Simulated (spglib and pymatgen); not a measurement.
```yaml
crystal:
  lattice:
    - [-1.61746, 1.61746, 4.26481]
    - [1.61746, -1.61746, 4.26481]
    - [1.61746, 1.61746, -4.26481]
  atoms:
    - { symbol: I, position: [0.00000, 0.00000, 0.00000] }
```

Task: Determine the space group and list the independent atoms.

Result: Tetragonal, point group 4/mmm, Pearson symbol tI2; the primitive cell holds 1 atom. Sites, in one of the equivalent choices of origin:

Space group I4/mmm (No. 139); a = 3.235 Å, b = 3.235 Å, c = 8.530 Å, α = 90.00°, β = 90.00°, γ = 90.00°

```tsv
atom	site	symmetry	x	y	z
I	2a	4/mmm	0.0000	0.0000	0.0000
```

The structure is the DFT-relaxed one (GGA, GGA+U or r2SCAN) of Materials Project entry mp-601148. Analysis: spglib and pymatgen, 0.01 Å.
